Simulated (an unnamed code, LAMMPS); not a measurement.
# Glassy nearly rigid 62ZrO2-38SiO2 (mol %) at 1800 K (78 atoms): cost and accuracy of settings, part 2 of 3

Aim: see how far forces, energy, pressure and gap of glassy nearly rigid 62ZrO2-38SiO2 (mol %) at 1800 K (78 atoms) move when the settings change, and what each change costs. A setting counts as converged where the r.m.s. difference of forces stays under 1 % of the r.m.s. force.

unnamed code; Kohn-Sham DFT, PBE, PAW (set soft_2), plane waves.

The cell: 16 Zr, 10 Si and 52 O. The starting topology of bonds comes from the classical model. The Brillouin zone is sampled at Γ only, in a cell whose shortest periodic width is 10 Å.

So far. Step 4 (Cutoff 250 eV): Forces differ from the reference by 185 meV/Å r.m.s., 10 % of their size, far over a tolerance of 1 %; the energy by +1248 meV/atom, the pressure by -0.46 GPa and the gap by -0.014 eV. The setting is coarser than the default on purpose.

## 5. Own harder PAW set (930 eV)

The potentials are swapped, which tests an error that a higher cutoff doesn't remove. Both sets freeze the same number of core electrons. Besides, the cutoff goes from 420 to 930 eV.

This step: Kohn-Sham DFT, PBE, PAW (dft set), plane waves (unnamed code).

input.yaml

```yaml
crystal:
  lattice:
    - [10.2791, 0.0, 0.0]
    - [0.0, 10.2791, 0.0]
    - [0.0, 0.0, 10.2791]
  atoms:
    [... the 78 atom lines of step 3 ...]
kpoints:
  mp_grid: { grid: [1, 1, 1] }
hamiltonian:
  xc: pbe
  pseudopotentials: { kind: paw, source: dft }
scf:
  occupations: { method: fixed }
output:
  forces: true
  stress: true
  populations: true
  dos:
    method: { smearing: { sigma: 0.1 } }
    de: 0.1
    projected: { site_lists: { O: [O], Si: [Si], Zr: [Zr] } }
  eigenvalues: true
```

Launch:

```sh
dft run input.yaml --threads 4 --pin off --max-ram 8192MiB --backend cpu --events-out ev --progress --plain --runs-dir out
```

Numbers of over 12 decimals in the logs are rounded to 6 here.

What it wrote:

```text
[...]
Crystal: 78 atoms, lattice volume = 1086.089 Å³
Basis set: ecut = 930 eV, 69983 PW (Γ), exchange–correlation on 240×240×240 points (8 copies of the dense FFT grid, shifted against one another)
Bands: 350, of which v1, the nominal top of the filled ones, is band 272 counted from 1 (271 counted from 0)
Symmetry: 1 space group operations
[...]
k-points: 1
[...]
SCF iter   1: F=—  HF=-102933.589358 eV  |F-HF|=—  |Δ(HF+E_count)|=         —  Δρ=8.22e-2  dr2=1.56e2  ethr=3.10e-3  ⟨swp⟩=5.0  Hψ=1195  notcnv=0  defer=74
[...]
SCF iter  16: F=—  HF=-102903.545802 eV  |F-HF|=—  |Δ(HF+E_count)|=   5.03e-8  Δρ=3.49e-6  dr2=1.52e-7  ethr=1.03e-10  ⟨swp⟩=2.0  Hψ=441  notcnv=0  defer=74
SCF iter  17: F=-102903.545802 eV  HF=-102903.545802 eV  |F-HF|=1.60e-8  |Δ(HF+E_count)|=   2.40e-8  Δρ=1.35e-6  dr2=2.41e-8  ethr=1.84e-11  ⟨swp⟩=16.0  Hψ=2122  notcnv=0
SCF 1 converged in 17 iterations: F = -102903.545802 eV  dr2 = 2.41e-8
[...]
SCF converged after 17 iterations
Free energy (F): -102903.545802 eV
[...]
Internal energy: -102903.545802 eV  (E = F + TS)
E sigma→0 (E₀):  -102903.545802 eV
Fermi energy:    6.265168 eV
[...]
Σ components = -102903.545802   (vs F -102903.545802, Δ=0.00e0)
--- Forces (eV/Å), atoms counted from 1 ---
  atom   1  Zr    -1.01398836    -1.64925676    -0.80242704
  atom   2  Zr     0.48266579    -0.16871634     2.50882930
  atom   3  Zr     0.46471155    -4.13539017    -0.53197848
  atom   4  Zr    -0.89757426    -1.14990159     0.01829480
[...]
atom  78  O      0.62839635    -0.83362746    -0.25044019
  max |Σ_I F_I| component: 7.46e-5 eV/Å
--- Stress (GPa, compression-positive) ---
       -1.202229       3.430158      -0.987667
        3.430158      -7.204156       2.054271
       -0.987667       2.054271      -2.708994
  P = ⅓ Tr σ = -3.7051 GPa (-37.051 kbar)
--- Band table (eV) ---
[...]
--- Löwdin populations: 78 sites ---
  site symbol       q [e]
     0     Zr     10.4458
     1     Zr     10.4492
     2     Zr     10.5213
[...]
77      O      6.8402
  spilling = 0.006913 (of n_electrons = 544.000000)
```

The job ended after 2.3 min (4 threads of Arm Neoverse N1, shared host; peak memory 4.1 GiB; 7.8 min of CPU time).

Keys that differ from the reference: hamiltonian.pseudopotentials.kind = "paw" and hamiltonian.pseudopotentials.source = "dft".

Forces differ from the reference by 7.0 meV/Å r.m.s., 0.39 % of their size; the pressure by -0.041 GPa. It took 2.3 min and 17 cycles; the reference's time can't be set against it, since the two runs asked for unlike analyses.

## 6. Cutoff 200 eV

A lower cutoff means fewer plane waves; the question is what that does to the forces. It goes from 420 to 200 eV.

This step: Kohn-Sham DFT, PBE, PAW (set soft_2), plane waves (unnamed code).

Edit input.yaml of step 5 so:

```diff
@@ -11,3 +11,2 @@
   xc: pbe
-  pseudopotentials: { kind: paw, source: dft }
 scf:
@@ -23 +22,3 @@
   eigenvalues: true
+basis:
+  ecutwfc: "200 eV"
```

What it wrote:

```text
[...]
Crystal: 78 atoms, lattice volume = 1086.089 Å³
Basis set: ecut = 200 eV, 6979 PW (Γ), exchange–correlation on 96×96×96 points (8 copies of the dense FFT grid, shifted against one another)
Bands: 350, of which v1, the nominal top of the filled ones, is band 272 counted from 1 (271 counted from 0)
Symmetry: 1 space group operations
[...]
k-points: 1
[...]
SCF iter   1: F=—  HF=-102571.436837 eV  |F-HF|=—  |Δ(HF+E_count)|=         —  Δρ=1.39e-1  dr2=9.66e1  ethr=1.77e-3  ⟨swp⟩=5.0  Hψ=1168  notcnv=0  defer=73
[...]
SCF iter  13: F=-102543.516706 eV  HF=-102543.516706 eV  |F-HF|=2.24e-8  |Δ(HF+E_count)|=   5.14e-8  Δρ=2.33e-6  dr2=5.18e-8  ethr=1.84e-11  ⟨swp⟩=11.0  Hψ=1760  notcnv=0
SCF 1 converged in 13 iterations: F = -102543.516706 eV  dr2 = 5.18e-8
[...]
SCF converged after 13 iterations
Free energy (F): -102543.516706 eV
[...]
Internal energy: -102543.516706 eV  (E = F + TS)
E sigma→0 (E₀):  -102543.516706 eV
Fermi energy:    6.543201 eV
[...]
--- Forces (eV/Å), atoms counted from 1 ---
  atom   1  Zr    -1.04795491    -1.06285878    -0.07167012
  atom   2  Zr     0.53755759    -0.44964036     2.92886940
  atom   3  Zr     0.89755828    -4.95190756    -1.27838052
  atom   4  Zr    -0.28290761    -1.82384034     0.96777731
  atom   5  Zr     1.71386783     1.60184567     0.01219980
  atom   6  Zr    -0.56475923     1.06387403    -1.67539536
  atom   7  Zr    -2.53999825     1.23916763    -0.39876770
  atom   8  Zr     0.80030677     0.58573407    -0.60179386
  atom   9  Zr    -0.79205388    -1.86569859    -1.37089487
  atom  10  Zr     3.73290741    -1.21068449     1.81572694
  atom  11  Zr    -1.75126750     0.09707177     0.16476806
  atom  12  Zr    -1.81962205    -1.61612557     2.05321054
  atom  13  Zr    -3.46404961     0.72285475     3.16137292
  atom  14  Zr    -1.19200589     2.49717656    -0.04761313
[...]
atom  77  O     -0.24936085     0.73176992    -2.39140523
  atom  78  O      0.85364531    -0.99029394    -0.40334002
  max |Σ_I F_I| component: 1.82e-3 eV/Å
--- Stress (GPa, compression-positive) ---
       -0.368553       3.074115      -1.150867
        3.074116      -6.698286       2.088697
       -1.150866       2.088698      -2.219552
  P = ⅓ Tr σ = -3.0955 GPa (-30.955 kbar)
--- Band table (eV) ---
[...]
--- Löwdin populations: 78 sites ---
  site symbol       q [e]
     0     Zr     10.4310
     1     Zr     10.4329
     2     Zr     10.5104
[...]
77      O      6.8649
  spilling = 0.005829 (of n_electrons = 544.000000)
```

Run time: 20 s. Hardware: 4 threads; peak memory 0.67 GiB.

Forces differ from the reference by 525 meV/Å r.m.s., 29 % of their size, far over a tolerance of 1 %; the energy by +4493 meV/atom, the pressure by +0.57 GPa and the gap by -0.13 eV. The setting is coarser than the default on purpose.

## 7. Dispersion D4

Semilocal functionals miss long-range dispersion, so a term for it is added. Such a term doesn't depend on the density, so the levels stay.

This step: Kohn-Sham DFT, PBE+D4, PAW (set soft_2), plane waves (unnamed code).

input.yaml, the sections that differ from step 6:

```yaml
hamiltonian:
  xc: pbe
  dispersion: d4
output:
  forces: true
  stress: true
  populations: intrinsic
  dos:
    method: { smearing: { sigma: 0.08 } }
    de: 0.1
    projected: { site_lists: { O: [O], Si: [Si], Zr: [Zr] } }
  eigenvalues: true
# crystal, kpoints, scf: as in step 6
# basis: removed
```

What it wrote:

```text
[...]
Crystal: 78 atoms, lattice volume = 1086.089 Å³
Basis set: ecut = 420 eV, 21247 PW (Γ), exchange–correlation on 144×144×144 points (8 copies of the dense FFT grid, shifted against one another)
Bands: 350, of which v1, the nominal top of the filled ones, is band 272 counted from 1 (271 counted from 0)
Symmetry: 1 space group operations
[...]
k-points: 1
[...]
SCF iter   1: F=—  HF=-102906.659331 eV  |F-HF|=—  |Δ(HF+E_count)|=         —  Δρ=4.58e-3  dr2=2.10e-1  ethr=1.77e-3  ⟨swp⟩=5.0  Hψ=1187  notcnv=0  defer=76
[...]
SCF iter  11: F=—  HF=-102906.634498 eV  |F-HF|=—  |Δ(HF+E_count)|=   2.88e-7  Δρ=3.34e-6  dr2=1.26e-7  ethr=1.84e-11  ⟨swp⟩=12.0  Hψ=1848  notcnv=0
SCF iter  12: F=-102906.634498 eV  HF=-102906.634498 eV  |F-HF|=1.08e-8  |Δ(HF+E_count)|=   4.92e-8  Δρ=1.07e-6  dr2=1.52e-8  ethr=1.84e-11  ⟨swp⟩=5.0  Hψ=1024  notcnv=0
SCF 1 converged in 12 iterations: F = -102906.634498 eV  dr2 = 1.52e-8
[...]
SCF converged after 12 iterations
Free energy (F): -102906.634498 eV
[...]
Internal energy: -102906.634498 eV  (E = F + TS)
E sigma→0 (E₀):  -102906.634498 eV
Fermi energy:    6.313148 eV
[...]
Σ components = -102906.634498   (vs F -102906.634498, Δ=0.00e0)
--- Forces (eV/Å), atoms counted from 1 ---
  atom   1  Zr    -1.02287487    -1.64867332    -0.80741069
  atom   2  Zr     0.48629272    -0.14671222     2.48085633
  atom   3  Zr     0.47327565    -4.13769116    -0.51045831
  atom   4  Zr    -0.90646030    -1.14668227    -0.02051348
[...]
atom  78  O      0.63637703    -0.82561520    -0.24930414
  max |Σ_I F_I| component: 4.08e-5 eV/Å
--- Stress (GPa, compression-positive) ---
       -3.240986       3.414852      -0.994606
        3.414851      -9.217613       2.066278
       -0.994606       2.066280      -4.715229
  P = ⅓ Tr σ = -5.7246 GPa (-57.246 kbar)
--- Band table (eV) ---
[...]
--- intrinsic populations: 78 sites ---
  site symbol       q [e]
     0     Zr     10.4655
     1     Zr     10.4755
     2     Zr     10.5447
[...]
77      O      6.8988
  spilling = 0.000000 (of n_electrons = 544.000000)
```

Wall time 45 s (4 threads); peak memory 1.4 GiB; 2.3 min of CPU time.

Forces differ from the reference by 15 meV/Å r.m.s., 0.85 % of their size; the pressure by -2.1 GPa.

## 8. Spin polarised

Spin is switched on, but no starting moments are typed.

This step: Kohn-Sham DFT, PBE, PAW (set soft_2), plane waves (unnamed code).

Edit input.yaml of step 7 so:

```diff
@@ -11,3 +11,2 @@
   xc: pbe
-  dispersion: d4
 scf:
@@ -17,3 +16,3 @@
   stress: true
-  populations: intrinsic
+  populations: true
   dos:
@@ -23 +22,3 @@
   eigenvalues: true
+magnetization:
+  spin_polarized: true
```

What it wrote:

```text
[...]
Crystal: 78 atoms, lattice volume = 1086.089 Å³
Basis set: ecut = 420 eV, 21247 PW (Γ), exchange–correlation on 144×144×144 points (8 copies of the dense FFT grid, shifted against one another)
Bands: 350, of which v1, the nominal top of the filled ones, is band 272 counted from 1 (271 counted from 0)
Symmetry: 1 space group operations
[...]
k-points: 1
[...]
SCF iter   1: F=—  HF=-102922.835452 eV  |F-HF|=—  |Δ(HF+E_count)|=         —  Δρ=4.00e-2 (↑4.00e-2 ↓4.00e-2)  dr2=1.55e2  dr2_m=0.00e0  M=0.000 μB ∫|m|=0.000 μB  β_m=0.30  ethr=3.10e-3  ⟨swp⟩=5.0  Hψ=1184  notcnv=0  defer=75
[...]
spin=Collinear: Resta preconditioning applied to the charge; magnetization (m = ρ↑ − ρ↓) channel mixes plain (no charge-response kernel on spin).
SCF iter   2: F=—  HF=-102906.430102 eV  |F-HF|=—  |Δ(HF+E_count)|=    1.64e1  Δρ=2.60e-2 (↑2.60e-2 ↓2.60e-2)  dr2=4.77e1  dr2_m=0.00e0  M=0.000 μB ∫|m|=0.000 μB  β_m=0.40  ethr=3.10e-3  ⟨swp⟩=2.0  Hψ=616  notcnv=0  defer=76
SCF iter   3: F=—  HF=-102897.403836 eV  |F-HF|=—  |Δ(HF+E_count)|=    9.03e0  Δρ=1.46e-2 (↑1.46e-2 ↓1.46e-2)  dr2=1.61e1  dr2_m=0.00e0  M=0.000 μB ∫|m|=0.000 μB  β_m=0.52  ethr=3.10e-3  ⟨swp⟩=3.0  Hψ=570  notcnv=0  defer=72
[...]
SCF iter  15: F=—  HF=-102893.989486 eV  |F-HF|=—  |Δ(HF+E_count)|=   8.74e-7  Δρ=2.93e-6 (↑2.93e-6 ↓2.93e-6)  dr2=4.19e-7  dr2_m=0.00e0  M=0.000 μB ∫|m|=0.000 μB  β_m=0.67  ethr=3.73e-10  ⟨swp⟩=2.0  Hψ=455  notcnv=0  defer=74
SCF iter  16: F=-102893.989486 eV  HF=-102893.989486 eV  |F-HF|=1.99e-8  |Δ(HF+E_count)|=   1.69e-7  Δρ=1.35e-6 (↑1.35e-6 ↓1.35e-6)  dr2=8.90e-8  dr2_m=0.00e0  M=0.000 μB ∫|m|=0.000 μB  ethr=1.84e-11  ⟨swp⟩=12.0  Hψ=1827  notcnv=0
SCF 1 converged in 16 iterations: F = -102893.989486 eV  dr2 = 8.90e-8
[...]
SCF converged after 16 iterations
Magnetization: 0.0000 μB (272.0000 up, 272.0000 down)
Absolute magnetization: 0.0000 μB (∫|ρ↑−ρ↓|)
[...]
Per-site moments (μB) at R_I (Å): [(0.0, 0.856188), (0.0, 0.801330), (0.0, 0.799171), (0.0, 0.800173), (0.0, 0.830223), (0.0, 0.820432), (0.0, 0.817500), (0.0, 0.837416), [...]
Free energy (F): -102893.989486 eV
[...]
Internal energy: -102893.989486 eV  (E = F + TS)
E sigma→0 (E₀):  -102893.989486 eV
Fermi energy:    6.313159 eV
[...]
Σ components = -102893.989486   (vs F -102893.989486, Δ=0.00e0)
--- Forces (eV/Å), atoms counted from 1 ---
  atom   1  Zr    -1.01210956    -1.64800967    -0.80020868
  atom   2  Zr     0.48408003    -0.17163563     2.50702211
  atom   3  Zr     0.46658563    -4.13566548    -0.53342045
  atom   4  Zr    -0.89516311    -1.15230563     0.02278766
[...]
atom  78  O      0.63205756    -0.82973166    -0.24880003
  max |Σ_I F_I| component: 1.70e-4 eV/Å
--- Stress (GPa, compression-positive) ---
       -1.167332       3.433927      -0.991576
        3.433926      -7.167616       2.052130
       -0.991577       2.052132      -2.658703
  P = ⅓ Tr σ = -3.6646 GPa (-36.646 kbar)
--- Band table (eV) ---
[...]
--- Löwdin populations: 78 sites ---
  site symbol       q [e]    m [muB]
     0     Zr     10.4538     0.0000
     1     Zr     10.4600     0.0000
     2     Zr     10.5322     0.0000
[...]
77      O      6.8035     0.0000
  spilling = 0.007336 (of n_electrons = 544.000000)
```

Elapsed: 5.5 min, on 4 threads; peak memory 2 GiB.

The program notes that spin was on with no starting moments.

Forces differ from the reference by 0.018 meV/Å r.m.s., 0.001 % of their size. It took 5.5 min and 16 cycles; the reference's time can't be set against it, since the two runs asked for unlike analyses. The run ended on the unpolarised solution; from a start without moments that doesn't show that none is preferred.

Read from the output:

```
free energy                                      : -102893.9895 eV
free energy per atom                             : -1319.1537 eV/atom
SCF cycles                                       : 16
pressure                                         : -3.665 GPa
r.m.s. force component                           : 1.782 eV/Å
longest force                                    : 9.028 eV/Å
Fermi energy                                     : 6.313 eV
gap (highest filled to lowest empty level) : 2.191 eV
spilling of the projection                       : 0.007336
```

Length of the force by element and coordination:

```tsv
element	coordination	atoms	mean length of the force (eV/Å)	spread	least	most
O	all	52	2.44	1.57	0.471	7.37
O	2	25	2.51	1.71	0.471	6.16
O	3	27	2.37	1.42	0.734	7.37
Si	all	10	4.12	2.04	1.72	9.03
Zr	all	16	2.24	0.986	0.857	4.20
Zr	5	5	2.45	0.951	1.45	4.20
Zr	6	11	2.14	0.987	0.857	4.11
```

Löwdin charges by element and coordination (they lack the spilled electrons, 0.051 e an atom on average):

```tsv
element	coordination	atoms	mean charge (e)	spread	least	most
O	all	52	-0.720	0.0624	-0.816	-0.597
O	2	25	-0.736	0.067	-0.816	-0.597
O	3	27	-0.705	0.054	-0.815	-0.612
Si	all	10	1.68	0.0324	1.63	1.72
Zr	all	16	1.54	0.0407	1.47	1.60
Zr	5	5	1.55	0.0465	1.47	1.60
Zr	6	11	1.53	0.0362	1.47	1.59
```

Density of states as counts of states in windows of 1 eV (from the Fermi level), total and the larger projections:

```tsv
from (eV)	to (eV)	total up	total down	O p	Zr d	O s
-18	-17	11.0	11.0	0.3	1.1	17.1
-17	-16	19.7	19.7	0.3	2.2	32.2
-16	-15	6.8	6.8	0.0	1.0	11.6
-15	-10	0.0	0.0	0.0	0.0	0.0
-10	-9	1.0	1.0	1.4	0.0	0.1
-9	-8	2.3	2.3	3.1	0.1	0.3
-8	-7	2.6	2.6	3.6	0.2	0.3
-7	-6	5.1	5.1	7.1	0.7	0.6
-6	-5	10.7	10.7	15.7	2.1	0.5
-5	-4	22.7	22.7	33.8	6.7	0.8
-4	-3	30.4	30.4	48.3	8.3	0.8
-3	-2	30.8	30.8	52.5	5.9	0.7
-2	-1	29.3	29.3	53.0	3.3	0.5
-1	0	20.2	20.2	37.6	1.7	0.2
0	1	0.8	0.8	1.6	0.0	0.0
1	2	0.0	0.0	0.0	0.0	0.0
2	3	7.9	7.9	2.0	12.7	0.2
3	4	18.5	18.5	4.3	29.6	0.8
4	5	21.1	21.1	6.1	31.1	1.4
```

The curve was stored every 0.10 eV, coarse against its broadening of 0.08 eV, so these counts are rough.

With fixed occupations the program's Fermi level is the highest filled level; weight inside the gap is the broadening of levels at its edges.

Between -26 and -18 eV lie 34 more states.

The stored curve holds about 421 of the 544 electrons; the rest, give or take the few that broadening carries across the Fermi level, lie in deeper levels below its range.

The levels nearest the highest filled one (over half full), pooled over k-points and spins:

```tsv
level less the highest filled one (eV)	occupation
-0.268	1
-0.268	1
-0.0907	1
-0.0907	1
0	1
0	1
2.19	0
2.19	0
2.35	0
2.35	0
2.53	0
2.53	0
```

(Continued in part 3 of 3.)

[Logs are printed without paths, hosts, clocks, repeated set-up lines and the standing remarks that a program may print on its own settings, such as how far it seeks lower states.]

[Hosts, paths, dates, database ids (printed as entryN), source tags and the programs' standing remarks are cut or masked in the printed files.]
